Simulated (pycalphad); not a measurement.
An equivalent pycalphad script:

```python
from pycalphad import Database, equilibrium, calculate, variables as v
import numpy as np
db = Database('COST507.tdb')
comps = ['CU', 'ZN', 'VA']
phases = ['BCC_B2', 'CUZN_GAMMA', 'FCC_A1', 'HCP_A3', 'HCP_ZN', 'LIQUID']
eq = equilibrium(db, comps, phases, {v.X('ZN'): 0.0392, v.T: np.arange(1450, 349, -40), v.P: 101325, v.N: 1}, output=['HM', 'SM'])
```

CALPHAD calculation (pycalphad, COST 507 light-alloy database (1999)), 1 atm. No gas phase is included, though pure Zn would boil below 1450 K. The database dates from 1999; later assessments differ in places, in temperatures and in the compounds included. Amounts are mole fractions of atoms. Kinetics are ignored, which matters at the lower temperatures.

Results at three of the temperatures:

```
T = 1130.00 K, P = 101325 Pa, N = 1 mol of atoms
G = -58058 J/mol, H = 21555 J/mol, S = 70.45 J/(mol K)  (SER reference)
chemical potentials (J/mol): Cu -55434, Zn -122380
phase             fraction      x(Cu)      x(Zn)
FCC_A1              1.0000     0.9608     0.0392
```

```
T = 970.00 K, P = 101325 Pa, N = 1 mol of atoms
G = -47130 J/mol, H = 16940 J/mol, S = 66.05 J/(mol K)  (SER reference)
chemical potentials (J/mol): Cu -44729, Zn -105990
phase             fraction      x(Cu)      x(Zn)
FCC_A1              1.0000     0.9608     0.0392
```

```
T = 770.00 K, P = 101325 Pa, N = 1 mol of atoms
G = -34547 J/mol, H = 11314 J/mol, S = 59.56 J/(mol K)  (SER reference)
chemical potentials (J/mol): Cu -32420, Zn -86687
phase             fraction      x(Cu)      x(Zn)
FCC_A1              1.0000     0.9608     0.0392
```

Changes of the phase set, refined by bisection:

```tsv
T (K)	phases above	phases below
1343.9	liquid	fcc + liquid
1338.5	fcc + liquid	fcc
```

FCC_A1 is fcc. In Cu-Zn the hcp model also describes the ε phase near CuZn₄.
